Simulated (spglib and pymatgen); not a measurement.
# BaMoSeO6 in P2₁/c

Space group P2₁/c (No. 14); a = 6.3752 Å, b = 10.3511 Å, c = 8.5648 Å, α = 90.00°, β = 94.82°, γ = 90.00°

```tsv
atom	site	symmetry	x	y	z
Ba	4e	1	0.2646	0.1914	0.4883
Mo	4e	1	0.2270	0.5794	0.2695
Se	4e	1	0.2921	0.8983	0.1772
O	4e	1	0.1810	0.5877	0.0607
O	4e	1	0.0093	0.1533	0.1741
O	4e	1	0.6077	0.1145	0.0033
O	4e	1	0.1848	0.4113	0.3035
O	4e	1	0.4413	0.0182	0.2747
O	4e	1	0.5838	0.2612	0.2398
```

Task: Expand the sites to the full conventional cell.

Result: 36 atoms, in fractional coordinates:

```tsv
atom	x	y	z
Ba	0.2646	0.1914	0.4883
Ba	0.2646	0.3086	0.9883
Ba	0.7354	0.6914	0.0117
Ba	0.7354	0.8086	0.5117
Mo	0.2270	0.5794	0.2695
Mo	0.2270	0.9206	0.7695
Mo	0.7730	0.0794	0.2305
Mo	0.7730	0.4206	0.7305
Se	0.2921	0.6017	0.6772
Se	0.2921	0.8983	0.1772
Se	0.7079	0.1017	0.8228
Se	0.7079	0.3983	0.3228
O	0.1810	0.5877	0.0607
O	0.1810	0.9123	0.5607
O	0.8190	0.0877	0.4393
O	0.8190	0.4123	0.9393
O	0.0093	0.1533	0.1741
O	0.0093	0.3467	0.6741
O	0.9907	0.6533	0.3259
O	0.9907	0.8467	0.8259
O	0.3923	0.6145	0.4967
O	0.3923	0.8855	0.9967
O	0.6077	0.1145	0.0033
O	0.6077	0.3855	0.5033
O	0.1848	0.0887	0.8035
O	0.1848	0.4113	0.3035
O	0.8152	0.5887	0.6965
O	0.8152	0.9113	0.1965
O	0.4413	0.0182	0.2747
O	0.4413	0.4818	0.7747
O	0.5587	0.5182	0.2253
O	0.5587	0.9818	0.7253
O	0.4162	0.7388	0.7602
O	0.4162	0.7612	0.2602
O	0.5838	0.2388	0.7398
O	0.5838	0.2612	0.2398
```

The structure is the DFT-relaxed one (GGA, GGA+U or r2SCAN) of Materials Project entry mp-556779. Analysis: spglib and pymatgen, 0.01 Å.
